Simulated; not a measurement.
## Where V_O puts its levels in the gap of KTlO2 (R-3m)

Charge states of V_O in KTlO2 (R-3m), set against the band edges. Model: a cell of 72 host atoms with 1 O taken out.

Main program and level: unnamed code; place-levels on PBEsol runs: charge-transition levels and formation energies with image-charge correction and potential alignment at the atomic sites.

## (1) The structure

The cell holds 71 atoms: 18 K, 18 Tl and 35 O. Its edges and angles: a = 10.338 Å, b = 10.338 Å, c = 12.752 Å, α = 74.3°, β = 74.3°, γ = 60.0°. It derives from KTlO2 (space group R-3m). Nearest the centre at fractional (0.422, 0.422, 0.599): Tl38 at 2.32 Å, Tl45 at 2.32 Å, Tl61 at 2.32 Å, K13 at 2.70 Å, K29 at 2.70 Å, K37 at 2.70 Å, O12 at 3.11 Å, O28 at 3.11 Å.

The host's dielectric constants go in as inputs: (5.59, 5.59, 3.87) for the electrons alone, (15.92, 15.92, 8.67) with the ions, computed on the host (DFPT, PBEsol).

The cell's shortest repeat is 10.3 Å.

## (2) What was run first

Levels follow from differences of total energies between charge states, each relaxed by itself.

The atoms start from small random displacements, which break the site symmetry. Forces are taken at one point at (¼, ¼, ¼). The cell holds 1 electron more than the neutral one, with a uniform background that keeps it neutral on the whole. The electron count is odd, so at least one spin is unpaired; this run locks the moment at 1 μB.

One of the inputs; charge, spin and start change from state to state.

Contents of qm1_M1.relax/input.yaml:

```yaml
crystal:
  lattice:
    - [-5.1689312, 8.95285146, 0.0]
    - [-10.3378624, 0.0, 0.0]
    - [-3.44595413, 1.98952255, 12.11551207]
  atoms:
    - { symbol: K, position: [0.16666667, 0.16666667, 0.25] }
    - { symbol: Tl, position: [0.0, 0.0, 0.0] }
[... 5 atom lines left out ...]
    - { symbol: O, position: [0.244174, 0.244174, 0.90121699] }
[... 3 atom lines left out ...]
    - { symbol: O, position: [0.244174, 0.57750734, 0.40121699] }
    - { symbol: K, position: [0.16666667, 0.5, 0.75] }
[... 1 atom line left out ...]
    - { symbol: O, position: [0.08915933, 0.42249266, 0.59878301] }
[... 6 atom lines left out ...]
    - { symbol: Tl, position: [0.0, 0.66666667, 0.5] }
    - { symbol: O, position: [0.08915933, 0.755826, 0.59878301] }
[... 4 atom lines left out ...]
    - { symbol: O, position: [0.57750734, 0.244174, 0.40121699] }
    - { symbol: K, position: [0.5, 0.16666667, 0.75] }
[... 1 atom line left out ...]
    - { symbol: O, position: [0.42249266, 0.08915933, 0.59878301] }
    - { symbol: O, position: [0.57750734, 0.244174, 0.90121699] }
[... 3 atom lines left out ...]
    - { symbol: O, position: [0.57750734, 0.57750734, 0.40121699] }
    - { symbol: K, position: [0.5, 0.5, 0.75] }
    - { symbol: Tl, position: [0.33333333, 0.33333333, 0.5] }
[... 6 atom lines left out ...]
    - { symbol: Tl, position: [0.33333333, 0.66666667, 0.5] }
    - { symbol: O, position: [0.42249266, 0.755826, 0.59878301] }
[... 6 atom lines left out ...]
    - { symbol: Tl, position: [0.66666667, 0.0, 0.5] }
    - { symbol: O, position: [0.755826, 0.08915933, 0.59878301] }
[... 6 atom lines left out ...]
    - { symbol: Tl, position: [0.66666667, 0.33333333, 0.5] }
    - { symbol: O, position: [0.755826, 0.42249266, 0.59878301] }
[... 6 atom lines left out ...]
    - { symbol: Tl, position: [0.66666667, 0.66666667, 0.5] }
[... 1 atom line left out ...]
    - { symbol: O, position: [0.91084067, 0.91084067, 0.90121699] }
  host:
    repeats: [3, 3, 2]
    atoms:
      - { symbol: K, position: [0.5, 0.5, 0.5] }
      - { symbol: Tl, position: [0.0, 0.0, 0.0] }
      - { symbol: O, position: [0.26747799, 0.26747799, 0.19756602] }
      - { symbol: O, position: [0.73252201, 0.73252201, 0.80243398] }
total_charge: -1
basis:
  ecutwfc: 420
  xc_grid: 2
hamiltonian:
  xc: pbesol
kpoints:
  mp_grid: { grid: [1, 1, 1], shift: [0.25, 0.25, 0.25] }
magnetization:
  spin_polarized: true
  initial_magnetization: 1
  spin_locking: { lock_magnetization: hard }
scf:
  occupations: { method: fixed }
  max_iter: 80
output:
  forces: true
  charged_corrections:
    epsilon: [5.59, 5.59, 3.87]
    static_epsilon: [15.92, 15.92, 8.67]
    defect_position: [0.422639, 0.422639, 0.598126]
relax:
  f_tol: 0.02
  max_steps: 80
  random_displacement: { seed: 4711 }
checkpoint:
  write: "../qm1_M1.relax.run"
  compress: false
  write_wavefunctions: true
  write_every: 100000
```

The run is started by

```console
$ dft run input.yaml --threads 4 --pin off --max-ram 6594MiB --backend cpu --events-out ev --progress --plain --runs-dir out
```

The run of this state that the levels use, under PBEsol:

Contents of qm1_M1.point/input.yaml:

```yaml
crystal:
  checkpoint: "../qm1_M1.relax.run"
  host: checkpoint
total_charge: -1
basis:
  ecutwfc: 420
  xc_grid: 2
hamiltonian:
  xc: pbesol
kpoints:
  mp_grid: { grid: [1, 1, 1], shift: [0.25, 0.25, 0.25] }
magnetization:
  spin_polarized: true
  initial_magnetization: 1
  spin_locking: { lock_magnetization: hard }
scf:
  occupations: { method: fixed }
  max_iter: 80
output:
  forces: true
  eigenvalues: true
  charged_corrections:
    epsilon: [5.59, 5.59, 3.87]
    static_epsilon: [15.92, 15.92, 8.67]
    defect_position: [0.422639, 0.422639, 0.598126]
  eigenstates: { localisation: true }
  populations: true
  efg: {}
checkpoint:
  read: "../qm1_M1.relax.run"
  write: "../qm1_M1.point.run"
  compress: false
  write_wavefunctions: false
  write_every: 100000
```

Relaxations under PBEsol at one point at (¼, ¼, ¼); times on 4 threads of Arm Neoverse V2, shared host:

```csv
charge,moment (μB),occupations,outcome,steps,largest displacement against the far atoms (Å),time
−1,1,fixed,converged,6,0.09,5.3 min
0,0,fixed,converged,5,0.12,2 min
+1,1,fixed,converged,5,0.15,4 min
+2,0,fixed,converged,6,0.18,2.6 min
```

Single points under PBEsol at one point at (¼, ¼, ¼); times on 4 threads of Arm Neoverse V2, shared host:

```csv
charge,moment (μB),occupations,outcome,time
−1,1,fixed,converged,48 s
0,0,fixed,converged,22 s
+1,1,fixed,converged,44 s
+2,0,fixed,converged,22 s
```

Distances (Å) from the ideal centre to the nearest atoms after relaxation with PBEsol:

```csv
charge,moment (μB),1.,2.,3.,4.,5.,6.
−1,1,Tl 2.36,Tl 2.38,Tl 2.40,K 2.79,K 2.79,K 2.81
0,0,Tl 2.42,Tl 2.44,Tl 2.45,K 2.79,K 2.80,K 2.80
+1,1,Tl 2.46,Tl 2.47,Tl 2.47,K 2.81,K 2.81,K 2.82
+2,0,Tl 2.50,Tl 2.50,Tl 2.50,K 2.83,K 2.83,K 2.83
```

## (3) place-levels, PBEsol

A charged cell interacts with its images and the background, and its potential has another zero than the host's. place-levels removes the first by a point-charge model, screened by the static dielectric constant since the ions have relaxed around the charge, and the second by comparing potentials at atoms far from the defect.

The host is a run of the defect-free crystal in the same cutoffs, grids and k-points, so that basis and sampling errors cancel in part in the differences. The host is run in a cell of 4 atoms on a matching mesh. Its band edges are searched through the zone by a band path, so the gap is smaller than, or equal to, that on the mesh. Chemical potentials are energies per atom of O (O2 molecule), run with the same functional and cutoff.

Contents of levels.point.yaml:

```yaml
host:
  run: host.point.run
states: [qm1_M1.point.run, q0.point.run, qp1_M1.point.run, qp2.point.run]
geometry_from:
  qm1_M1.point.run: qm1_M1.relax.run
  q0.point.run: q0.relax.run
  qp1_M1.point.run: qp1_M1.relax.run
  qp2.point.run: qp2.relax.run
  host.point.run: host.relax.run
chemical_potentials:
  O:
    energy: -558.282649
    dataset: "<sha256 of the dataset>"
```

The run is started by

```console
$ dft place-levels levels.point.yaml -- --threads 4 --pin off --max-ram 6594MiB
```

Numbers of over 12 decimals in the logs are rounded to 6 here.

The program printed:

```text
[... repeated set-up lines and file paths are left out, and long positions are rounded to six places ...]
(+2/+1) 0.657 eV above the valence edge, 0.296 eV under the conduction edge
(+1/0) 0.942 eV above the valence edge, 0.011 eV under the conduction edge
(0/-1) 1.000 eV above the valence edge (+1.835 eV without the band-filling correction), in the conduction band
formation energy of charge +2: +0.534 eV with the Fermi level at the valence edge
formation energy of charge +1: +1.191 eV with the Fermi level at the valence edge
formation energy of charge 0: +2.133 eV with the Fermi level at the valence edge
formation energy of charge -1: +3.133 eV with the Fermi level at the valence edge
  edges by pbesol, gap 0.953 eV; the host is sampled to repeats of 10.34 Å
  the defect's cells are sampled to repeats of 10.34 Å, like sampling
  charge +2: -250244.1428 eV with its correction of +0.400 eV, at epsilon [15.92, 15.92, 8.67], aligned at sites: -0.0720 eV, mean over 42 atomic sites at or beyond 5.17 Å from the host's site at [0.4225, 0.4225, 0.5988] by the defect at [0.4226, 0.4226, [...]
  charge +1: -250235.9528 eV with its correction of +0.090 eV, at epsilon [15.92, 15.92, 8.67], aligned at sites: -0.0455 eV, mean over 42 atomic sites at or beyond 5.17 Å from the host's site at [0.4225, 0.4225, 0.5988] by the defect at [0.4226, 0.4226, [...]
  charge 0: +0.000 eV for its dipole among its images, +0.000 omitted
  charge -1: -250218.1105 eV with its correction of +0.063 eV, at epsilon [15.92, 15.92, 8.67], aligned at sites: +0.0729 eV, mean over 42 atomic sites at or beyond 5.17 Å from the host's site at [0.4225, 0.4225, 0.5988] by the defect at [0.4226, 0.4226, [...]
  of states[3] (qp2.point.run): how wide its charge is, is not read beside other atoms or cores, and a band state would take no correction. [...]
  of states[2] (qp1_M1.point.run): how wide its charge is, is not read beside other atoms or cores, and a band state would take no correction. [...]
  of states[1] (q0.point.run): its alignment with the host at atomic sites is doubtful: the mean over the far sites moves by -0.0702 eV from their farther parts to their nearer, more than 0.05 eV. [...]
  of states[0] (qm1_M1.point.run): how wide its charge is, is not read beside other atoms or cores, and a band state would take no correction. [...]
```

Elapsed: 0.23 s, on 4 threads of Arm Neoverse V2, shared host.

Levels between the charges placed, in eV above the valence top:

```csv
,gap (eV),(+2/+1),(+1/0),(0/−1)
PBEsol,0.95,0.66,0.94,1.00
```

Corrections by state:

```csv
charge,moment (μB),image terms and alignment (eV),band filling (eV),ε used,"over the lowest of its charge, as the program ranks them, band filling apart (eV)"
+2,0.0,0.400,-,"principal values (8.67, 15.92, 15.92)",0.000
+1,1.0,0.090,-,"principal values (8.67, 15.92, 15.92)",0.000
0,0.0,0.000,-,-,0.000
−1,1.0,0.063,-0.835,"principal values (8.67, 15.92, 15.92)",0.000
```

From the program's caveats on the states, each cut to its opening words:

- charge +2, +1 (1 μB), −1 (1 μB): how wide its charge is, is not read beside other atoms or cores, and a band state would take no correction
- charge +2: its alignment with the host at atomic sites is doubtful: the mean over the far sites moves by -0.1781 eV from their farther parts to their nearer, more than [...]
- charge +2: its displacements don't fall off away from the defect: farther atoms stand 0.043 Å off the host's places
- charge +1 (1 μB): its alignment with the host at atomic sites is doubtful: the mean over the far sites moves by -0.1069 eV from their farther parts to their nearer, more than [...]
- charge +1 (1 μB): flagged: stability check not made
- charge 0: its alignment with the host at atomic sites is doubtful: the mean over the far sites moves by -0.0702 eV from their farther parts to their nearer, more than [...]
- charge −1 (1 μB): a band-filling correction moves a carrier to the host's band edge, which changes its energy by -0.835 eV
- charge −1 (1 μB): its alignment with the host at atomic sites is doubtful: the mean over the far sites moves by -0.1637 eV from their farther parts to their nearer, more than [...]
- charge −1 (1 μB): its displacements don't fall off away from the defect: farther atoms stand 0.013 Å off the host's places

Chemical potentials of the elements' reference phases, run alike. Formation energies (elemental references), with the Fermi level at the valence top and at the conduction bottom (gap 0.95 eV):

```csv
charge,at valence top (eV),at conduction bottom (eV),correction included (eV)
+2,0.53,2.44,0.40
+1,1.19,2.14,0.09
0,2.13,2.13,0.00
−1,3.13,2.18,-0.77
```

```tsv
Fermi level (eV)	lowest formation energy (eV)
0.00	0.53
0.09	0.71
0.17	0.88
0.26	1.05
0.35	1.23
0.43	1.40
0.52	1.57
0.61	1.75
0.69	1.88
0.78	1.97
0.87	2.06
0.95	2.13
```

Transition levels lie at 0.66 eV (+2/+1) and 0.94 eV (+1/0) above the valence top.

## (4) Summary of results

* gap of the host: 0.95 eV (PBEsol)
* level (plus 2/plus 1): 0.66 eV above the valence top
* level (plus 1/0): 0.94 eV above the valence top
* level (0/minus 1): 1.00 eV above the valence top, past the conduction bottom (1.83 eV above the valence top without the band-filling term)
* lowest of the charges placed, just above the valence top (0.02 eV): +2
* lowest of the charges placed, just below the conduction bottom (0.02 eV): +1
* lowest formation energy at mid-gap of the charges run, elemental references: 1.49 eV

**Reading.** Of the charges placed (−1, 0, +1 and +2), the lowest changes at 0.66 eV (+2/+1) above the valence top, in a gap of 0.95 eV. (+2/+1) lies nearer to a band edge than the share of the finite-size correction in it (0.31 eV), and that correction holds for a localised charge alone. (+1/0) lies 0.01 eV from a band edge, less than the doubt on such levels. Charges above +2 were not placed, so these runs say nothing of levels that involve them. States placed: +2 at 0 μB; +1 at 1 μB; 0 at 0 μB; −1 at 1 μB. Other spin states or structures, where not listed, weren't placed. The program finds carriers beyond a band edge of the host and adds a band-filling term at charge −1 (-0.84 eV); steps to such a charge show no bound level, and a defect level inside a band would be read the same way. Charge +2 ran without spin polarisation alone, with filled and empty levels under 1 eV apart; a triplet, if lower, would move its levels. The program doubts the alignment of potentials for at least one state, a sign that the cell is small. What this leaves open: one k-point off the zone centre stands for the whole zone; PBEsol makes the gap too small and tends to spread out bound carriers; where a gas molecule sets a chemical potential or the host's formation energy, its binding is uncorrected; spin–orbit coupling, which can matter with heavy atoms, is left out.

[Logs are printed without paths, hosts, clocks, repeated set-up lines and the standing remarks that a program may print on its own settings, such as how far it seeks lower states.]

[Hosts, paths, dates, database ids (printed as entryN), source tags and the programs' standing remarks are cut or masked in the printed files.]

[Where a table of states has a column of steps, it counts the stored structures, which are thinned; the runs took as many ionic steps or more.]

[A defect's name tells the site on which it was built; relaxed atoms can leave that site.]

[For some hosts the program warned that the k-mesh of the response run may be too coarse for force constants and the static dielectric constant; such warnings are not shown here.]
